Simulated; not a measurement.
## PtS2 structure problem

Here is the system:

```
CELL_PARAMETERS angstrom
      0.00000     2.98577     2.98577
      2.98577     0.00000     2.98577
      2.98577     2.98577     0.00000
ATOMIC_POSITIONS crystal
  Pt 0.00000 0.00000 0.00000
  S  0.25000 0.25000 0.25000
  S  0.75000 0.75000 0.75000
```

What is the symmetry of this crystal? Give space group, standard cell and sites.

Cubic, point group m-3m, Pearson symbol cF12, fluorite structure; the primitive cell holds 3 atoms. Sites, in one of the equivalent choices of origin:

Space group Fm-3m (No. 225); a = 5.972 Å, b = 5.972 Å, c = 5.972 Å, α = 90.00°, β = 90.00°, γ = 90.00°

```csv
atom,site,symmetry,x,y,z
Pt,4a,m-3m,0.0000,0.0000,0.0000
S,8c,-43m,0.2500,0.2500,0.2500
```

Cell and atoms are relaxed ones (PBE, not spin-polarised, no dispersion term). These elements were put into this structure type; it need not be a real phase. Worked out with spglib and pymatgen to 0.01 Å.
